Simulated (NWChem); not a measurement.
System meant: C$_{3}$H$_{4}$S$_{2}$; SMILES C=C1SCS1

The following NWChem deck was run.

```
start job
memory heap 200 mb stack 900 mb global 1100 mb
geometry units angstroms noautoz
  C      0.000000     0.000000    -2.174501
  C      0.000000     0.000000    -0.841681
  S      0.000000     1.344675     0.312954
  C      0.000000     0.000000     1.548718
  S      0.000000    -1.344675     0.312954
  H      0.000000     0.938160    -2.733180
  H      0.000000    -0.938160    -2.733180
  H      0.902139     0.000000     2.177265
  H     -0.902139     0.000000     2.177265
end
basis spherical
  * library def2-svp
end
dft
  odft
  mult 2
  xc pbe0
  iterations 150
  mulliken
end
task dft energy
```

End of the output:

```
 Summary of "ao basis" -> "" (spherical)
 ------------------------------------------------------------------------------
       Tag                 Description            Shells   Functions and Types
 ---------------- ------------------------------  ------  ---------------------
 *                          def2-svp                  on all atoms

                                 NWChem DFT Module
                                 -----------------

 Summary of "ao basis" -> "ao basis" (spherical)
 ------------------------------------------------------------------------------
       Tag                 Description            Shells   Functions and Types
 ---------------- ------------------------------  ------  ---------------------
 C                          def2-svp                 6       14   3s2p1d
 S                          def2-svp                 8       18   4s3p1d
 H                          def2-svp                 3        5   2s1p

 Summary of "ao basis" -> "ao basis" (spherical)
 ------------------------------------------------------------------------------
       Tag                 Description            Shells   Functions and Types
 ---------------- ------------------------------  ------  ---------------------
 C                          def2-svp                 6       14   3s2p1d
 S                          def2-svp                 8       18   4s3p1d
 H                          def2-svp                 3        5   2s1p

      Symmetry analysis of basis
      --------------------------

        a1         42
        a2         10
        b1         19
        b2         27

  number of electrons :                   54
  multiplicity        :                    2
 ------------------------------------------------------------------------
  no. of electrons and multiplicity not compatible                  54
 ------------------------------------------------------------------------
 ------------------------------------------------------------------------
  current input line :
    24: task dft energy
 ------------------------------------------------------------------------
 ------------------------------------------------------------------------
 There is an error in the input file
 ------------------------------------------------------------------------
 For more information see the NWChem manual at https://nwchemgit.github.io

0: no. of electrons and multiplicity not compatible:Received an Error in Communication
```

What is wrong, and how is it mended?

The program refused the input. Cause: the multiplicity doesn't fit the number of electrons (an even count wants an odd multiplicity, and the reverse). This input runs:
```
start job
memory heap 200 mb stack 900 mb global 1100 mb
geometry units angstroms noautoz
  C      0.000000     0.000000    -2.174501
  C      0.000000     0.000000    -0.841681
  S      0.000000     1.344675     0.312954
  C      0.000000     0.000000     1.548718
  S      0.000000    -1.344675     0.312954
  H      0.000000     0.938160    -2.733180
  H      0.000000    -0.938160    -2.733180
  H      0.902139     0.000000     2.177265
  H     -0.902139     0.000000     2.177265
end
basis spherical
  C library def2-svp
  S library def2-svp
  H library def2-svp
end
dft
  xc pbe0
  iterations 150
  mulliken
end
task dft energy
```
It converges to -912.30953 Ha (PBE0/def2-SVP).
